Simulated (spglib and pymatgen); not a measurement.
Pr₂Co₃Ge₅ in Ibam

Space group Ibam (No. 72); a = 9.8562 Å, b = 11.9006 Å, c = 5.9392 Å, α = 90.00°, β = 90.00°, γ = 90.00°

```csv
atom,site,symmetry,x,y,z
Pr,8j,..m,0.2382,0.3667,0.0000
Co,8j,..m,0.3910,0.1356,0.0000
Co,4a,222,0.0000,0.0000,0.2500
Ge,8g,.2.,0.0000,0.2359,0.2500
Ge,8j,..m,0.1559,0.0986,0.0000
Ge,4b,222,0.0000,0.5000,0.2500
```

Question: Do the factor-group analysis of the Γ-point phonons.

Answer: Point group mmm, 20 atoms in the primitive cell, 60 modes. Γ = 7Ag + 10B1g + 6B2g + 7B3g + 4Au + 7B1u + 9B2u + 10B3u. Acoustic: B1u + B2u + B3u. IR active: 6B1u + 8B2u + 9B3u. Raman active: 7Ag + 10B1g + 6B2g + 7B3g. Silent: 4Au. (Labels as in phonopy's character tables, standard setting.)

Question: State what symmetry allows for the dielectric, piezoelectric and elastic tensors.

Answer: 
```
Quantity                                                                               Result
------------------------  -------------------------------------------------------------------
Point group                                                                               mmm
Centre of inversion                                                                       yes
Chiral (Sohncke) group                                                                     no
Spontaneous polarisation                                                            forbidden
Dielectric tensor                                       3 independent; non-zero ε11, ε22, ε33
Piezoelectric tensor                                                                 all zero
Elastic tensor            9 independent; non-zero C11, C12, C13, C22, C23, C33, C44, C55, C66
```

(Cartesian frame: a along x, b in the xy plane; Voigt indices.)

The structure is the DFT-relaxed one (GGA, GGA+U or r2SCAN) of Materials Project entry mp-541894. Analysis: spglib and pymatgen, 0.01 Å.
